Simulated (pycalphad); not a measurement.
**Phase fractions of Mn-2.831Al (wt.%)**

CALPHAD calculation (pycalphad, COST 507 light-alloy database (1999)), 1 atm. The data set is of 1999 and partly superseded. Amounts are mole fractions of atoms. Diffusion is slow at the low end, where real alloys seldom reach equilibrium.

| T (°C) | LIQUID | BCC_A2 | FCC_A1 | CUB_A13 | CBCC_A12 |
|---|---|---|---|---|---|
| 1327 | 1.000 | - | - | - | - |
| 1277 | 0.165 | 0.835 | - | - | - |
| 1227 | - | (withheld) | - | - | - |
| 577 | - | - | - | 1.000 | - |
| 527 | - | - | - | (withheld) | (withheld) |
| 477 | - | - | - | 0.041 | 0.959 |
| 427 | - | - | - | - | 1.000 |

Q: Fill in the missing entries.

A: 
- 1227, BCC_A2: 1.000
- 527, CUB_A13: 0.417
- 527, CBCC_A12: 0.583

FCC_A1 is fcc; BCC_A2 is bcc; CBCC_A12 is α-Mn; CUB_A13 is β-Mn.
